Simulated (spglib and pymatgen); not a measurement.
A powder of Sr₂In₄Au₃ is hexagonal.

Simulated powder pattern, Ag Kα, λ = 0.560885 Å (kinematic, ideal powder, no thermal factors, no anomalous dispersion; the 18 strongest lines at most, above 1 %, up to 2θ = 30°):

```json
[
 {"2θ (°)": "7.39", "I/Imax (%)": "32"},
 {"2θ (°)": "8.54", "I/Imax (%)": "54"},
 {"2θ (°)": "10.17", "I/Imax (%)": "25"},
 {"2θ (°)": "11.03", "I/Imax (%)": "100"},
 {"2θ (°)": "11.30", "I/Imax (%)": "88"},
 {"2θ (°)": "12.82", "I/Imax (%)": "26"},
 {"2θ (°)": "13.29", "I/Imax (%)": "58"},
 {"2θ (°)": "13.96", "I/Imax (%)": "73"},
 {"2θ (°)": "14.18", "I/Imax (%)": "69"},
 {"2θ (°)": "14.61", "I/Imax (%)": "29"},
 {"2θ (°)": "14.82", "I/Imax (%)": "86"},
 {"2θ (°)": "15.42", "I/Imax (%)": "36"},
 {"2θ (°)": "16.58", "I/Imax (%)": "34"},
 {"2θ (°)": "20.41", "I/Imax (%)": "69"},
 {"2θ (°)": "21.45", "I/Imax (%)": "23"},
 {"2θ (°)": "22.72", "I/Imax (%)": "42"},
 {"2θ (°)": "24.69", "I/Imax (%)": "30"},
 {"2θ (°)": "26.76", "I/Imax (%)": "27"}
]
```

Task: Index the lines and give the lattice centring and cell parameters.

Result: Centring P, a = 15.068 Å, b = 15.068 Å, c = 4.616 Å, α = 90.00°, β = 90.00°, γ = 120.00°. Lines: 7.39° (1 0 -1 1)+(3 0 -3 0), 8.54° (2 2 -4 0)+(2 0 -2 1), 10.17° (3 0 -3 1), 11.03° (2 2 -4 1), 11.30° (3 1 -4 1)+(4 1 -5 0), 12.82° (3 2 -5 1)+(3 3 -6 0), 13.29° (4 1 -5 1), 13.96° (0002), 14.18° (5 0 -5 1)+(1 0 -1 2), 14.61° (3 3 -6 1)+(1 1 -2 2), 14.82° (6 0 -6 0)+(4 2 -6 1), 15.42° (5 1 -6 1)+(2 1 -3 2), 16.58° (4 3 -7 1)+(3 1 -4 2), 20.41° (6 0 -6 2), 21.45° (7 2 -9 1)+(5 5 -10 0), 22.72° (8 2 -10 0)+(2 2 -4 3), 24.69° (6 5 -11 1)+(3 3 -6 3), 26.76° (8 2 -10 2)+(6 6 -12 1). The structure behind the pattern has space group P-62m (No. 189); the lines alone need not fix it.

Structure: Materials Project mp-1209343, relaxed with DFT. By spglib and pymatgen, symprec 0.01 Å.
